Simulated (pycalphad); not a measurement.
All values are pycalphad results on the COST 507 light-alloy database (1999) (1 atm), not direct measurements. The database dates from 1999; later assessments differ in places, in temperatures and in the compounds included. Amounts are mole fractions of atoms. Kinetics are ignored, which matters at the lower temperatures.

**Question.** Give the equilibrium state of Ti-40.2Mn (at.%) at 1000 K.

**Answer.** ALPHA_TIMN, fraction 0.666, with 50.0 Mn at.%; bcc, fraction 0.334, with 20.7 Mn at.%.

**Question.** Give the equilibrium state of Ti-40.2Mn (at.%) at 550 K.

**Answer.** 
```
T = 550.00 K, P = 101325 Pa, N = 1 mol of atoms
G = -25017 J/mol, H = 2380 J/mol, S = 49.81 J/(mol K)  (SER reference)
chemical potentials (J/mol): Ti -19136, Mn -33766
phase             fraction      x(Ti)      x(Mn)
ALPHA_TIMN          0.8039     0.5000     0.5000
HCP_A3              0.1961     0.9997   0.000258
```

Database names, with the compositions (at.%) that they take in these runs: ALPHA_TIMN: Ti 50 Mn 50. HCP_A3 is hcp.
